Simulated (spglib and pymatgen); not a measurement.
Space group Imma (No. 74); a = 7.174 Å, b = 7.420 Å, c = 10.582 Å, α = 90.00°, β = 90.00°, γ = 90.00°

```csv
atom,site,symmetry,x,y,z
Rb,4e,mm2,0.0000,0.2500,0.6197
Cr,4a,2/m..,0.0000,0.0000,0.0000
Cu,4c,.2/m.,0.2500,0.2500,0.2500
F,4e,mm2,0.0000,0.7500,0.0623
F,4e,mm2,0.0000,0.2500,0.3188
F,16j,1,0.1957,0.0444,0.1216
```

Do the factor-group analysis of the Γ-point phonons.

Point group mmm, 18 atoms in the primitive cell, 54 modes. Γ = 6Ag + 3B1g + 6B2g + 6B3g + 5Au + 10B1u + 9B2u + 9B3u. Acoustic: B1u + B2u + B3u. IR active: 9B1u + 8B2u + 8B3u. Raman active: 6Ag + 3B1g + 6B2g + 6B3g. Silent: 5Au. (Labels as in phonopy's character tables, standard setting.)

State what symmetry allows for the dielectric, piezoelectric and elastic tensors.


| Property | Value |
|---|---|
| Point group | mmm |
| Centre of inversion | yes |
| Chiral (Sohncke) group | no |
| Spontaneous polarisation | forbidden |
| Dielectric tensor | 3 independent; non-zero ε11, ε22, ε33 |
| Piezoelectric tensor | all zero |
| Elastic tensor | 9 independent; non-zero C11, C12, C13, C22, C23, C33, C44, C55, C66 |

(Cartesian frame: a along x, b in the xy plane; Voigt indices.)

Structure: Materials Project mp-1219603, relaxed with DFT. Analysis: spglib and pymatgen, 0.01 Å.
